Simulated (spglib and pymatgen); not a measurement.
## NdZn2: one structure

This cell was written in a non-standard basis with a shifted origin.

```
NdZn2
1.0
    0.00000     0.00000    -7.42598
    4.58022     0.00000     0.00000
    0.00000    -7.44726     7.42598
Nd Zn
4 8
Direct
  0.22085   0.15101   0.11954
  0.80199   0.15101   0.61954
  0.80199   0.65101   0.11954
  0.22085   0.65101   0.61954
  0.40453   0.65101   0.42750
  0.61831   0.65101   0.31158
  0.78861   0.15101   0.31158
  0.40453   0.15101   0.92750
  0.61831   0.15101   0.81158
  0.23423   0.65101   0.92750
  0.78861   0.65101   0.81158
  0.23423   0.15101   0.42750
```

### Question
Determine the space group and list the independent atoms.

### Answer
Orthorhombic, point group mmm, Pearson symbol oI12; the primitive cell holds 6 atoms. Sites, in one of the equivalent choices of origin:

Space group Imma (No. 74); a = 4.5802 Å, b = 7.4473 Å, c = 7.4260 Å, α = 90.00°, β = 90.00°, γ = 90.00°

```json
[
 {"atom": "Nd", "site": "4e", "symmetry": "mm2", "x": "0.0000", "y": "0.2500", "z": "0.4594"},
 {"atom": "Zn", "site": "8h", "symmetry": "m..", "x": "0.0000", "y": "0.5580", "z": "0.1648"}
]
```

The structure is the DFT-relaxed one (GGA, GGA+U or r2SCAN) of Materials Project entry mp-30800. By spglib and pymatgen, symprec 0.01 Å.
